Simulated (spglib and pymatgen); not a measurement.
Space group P2₁/c (No. 14); a = 9.849 Å, b = 7.359 Å, c = 9.806 Å, α = 90.00°, β = 117.66°, γ = 90.00°

```
atom  site  symmetry       x       y       z
----  ----  --------  ------  ------  ------
Cu      4e         1  0.0585  0.2756  0.4424
Cu      4e         1  0.8103  0.2550  0.1875
Cu      4e         1  0.3158  0.2241  0.1843
Cu      4e         1  0.4295  0.7432  0.0672
Cu      4e         1  0.1909  0.9095  0.0624
Sn      4e         1  0.0710  0.0949  0.2148
Sn      4e         1  0.1841  0.5518  0.0642
Sn      4e         1  0.3238  0.4160  0.4231
Sn      4e         1  0.5430  0.4077  0.1693
```

Problem. Decompose the zone-centre vibrations into irreducible representations and say which are IR or Raman active.

Solution. Point group 2/m, 36 atoms in the primitive cell, 108 modes. Γ = 27Ag + 27Bg + 27Au + 27Bu. Acoustic: Au + 2Bu. IR active: 26Au + 25Bu. Raman active: 27Ag + 27Bg. Silent: none. (Labels as in phonopy's character tables, standard setting.)

Problem. Which tensor components does the point group allow?

Solution. 
- Point group: 2/m
- Centre of inversion: yes
- Chiral (Sohncke) group: no
- Spontaneous polarisation: forbidden
- Dielectric tensor: 4 independent; non-zero ε11, ε22, ε33, ε13
- Piezoelectric tensor: all zero
- Elastic tensor: 13 independent; non-zero C11, C12, C13, C15, C22, C23, C25, C33, C35, C44, C46, C55, C66

(Cartesian frame: b along y, a along x; Voigt indices.)

The structure is the DFT-relaxed one (GGA, GGA+U or r2SCAN) of Materials Project entry mp-845. Worked out with spglib and pymatgen to 0.01 Å.
